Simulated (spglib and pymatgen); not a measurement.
```cif
data_Bi3Fe3Mn3O18Sr3
_chemical_formula_sum 'Sr3 Mn3 Fe3 Bi3 O18'
_space_group_name_H-M_alt 'R3 :H'
_space_group_IT_number 146
_space_group_name_Hall 'R 3'
_cell_length_a 5.49561
_cell_length_b 5.49561
_cell_length_c 13.20847
_cell_angle_alpha 90.000
_cell_angle_beta 90.000
_cell_angle_gamma 120.000
loop_
_atom_site_label
_atom_site_type_symbol
_atom_site_symmetry_multiplicity
_atom_site_Wyckoff_symbol
_atom_site_fract_x
_atom_site_fract_y
_atom_site_fract_z
_atom_site_occupancy
Sr1 Sr 3 a 0.00000 0.00000 0.24945 1
Mn1 Mn 3 a 0.00000 0.00000 0.99923 1
Fe1 Fe 3 a 0.00000 0.00000 0.49987 1
Bi1 Bi 3 a 0.00000 0.00000 0.75123 1
O1 O 9 b 0.55106 0.00527 0.25062 1
O2 O 9 b 0.09766 0.32815 0.08278 1
```

**Question.** Treat the ions as point charges Sr +2, Mn +4, Fe +3, Bi +3, O -2: what are the Madelung potentials and the lattice sum per formula unit?

**Answer.** Ewald energy -350.64 eV per SrMnFeBiO6 (-33831 kJ/mol). Potentials: Sr (3a) -20.93 V, Mn (3a) -45.67 V, Fe (3a) -37.46 V, Bi (3a) -28.12 V, O (9b at 0.551, 0.005, 0.251) 23.30 V, O (9b at 0.098, 0.328, 0.083) 23.36 V (zero of potential: the cell average). This is the point-charge term alone, without repulsion, polarisation or covalency.

The structure is the DFT-relaxed one (GGA, GGA+U or r2SCAN) of Materials Project entry mp-1218209. Analysis: spglib and pymatgen, 0.01 Å.
